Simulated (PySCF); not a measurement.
Gas-phase reaction: 2 AlH3 + 3 C2H2 (acetylene) = 2 AlCH3 + C4H6 (butadiene)

Energies from PySCF, thermal terms from the rigid-rotor harmonic-oscillator model, ideal gas at 1 bar. † marks an energy on the PBE0/def2-TZVP geometry and frequencies; other levels use their own. 6-31G* has spherical d functions here. All species are closed-shell singlets. B3LYP is the form with VWN-RPA correlation. AlH3, AlCH3: computed as isolated molecules; such fragments, hydroxides, amides, oligomers or adducts are transient or little studied in the gas.

PBE0/def2-TZVP gives ΔH°(298 K) = -552 kJ.

**Question.** What do HF/def2-TZVP†, B3LYP/6-31G*, PBE/def2-TZVP† give?

**Answer.** HF/def2-TZVP†: -411 kJ; B3LYP/6-31G*: -534 kJ; PBE/def2-TZVP†: -536 kJ. For scale, ΔH°(298 K) is -552 kJ at this level, -497 kJ at ωB97M-V/def2-TZVP†, and runs from -639 to -35 kJ over the 20 levels computed († marks an energy on the PBE0/def2-TZVP geometry).
